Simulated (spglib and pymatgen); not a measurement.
Film: Tb5Sb3, P6₃/mcm (No. 193), a = b = 9.0022 Å, c = 6.3264 Å, α = β = 90.00°, γ = 120.00°.

Substrate: Si, Fd-3m, origin choice 1 (No. 227), a = b = c = 5.4437 Å, α = β = γ = 90.00°; face (110).

**Question.** How well do low-index faces of Tb5Sb3 match Si (110)? Give a small common cell within about 3 % in length and 1 % in angle.

**Answer.** This is not unique; one that fits is lattice matching after Zur and McGill, cells up to 250 Å², about 3 % in length and 1 % in angle, strain as put on the film; geometry alone, chemistry at the interface ignored.

```
film face  film meshes  substrate meshes  area (Å²)  side 1 (Å)  side 2 (Å)  angle (°)  strain 1 (%)  strain 2 (%)
---------  -----------  ----------------  ---------  ----------  ----------  ---------  ------------  ------------
(001)             none                 –          –           –           –          –             –             –
(100)                3                 8      167.6       10.89       15.40       90.0          -1.0          -0.8
(110)             none                 –          –           –           –          –             –             –
(101)             none                 –          –           –           –          –             –             –
```

Si: Coordinates from mp-149 of the Materials Project (computed, not measured).

Coordinates from mp-16230 of the Materials Project (computed, not measured). By spglib and pymatgen, symprec 0.01 Å.
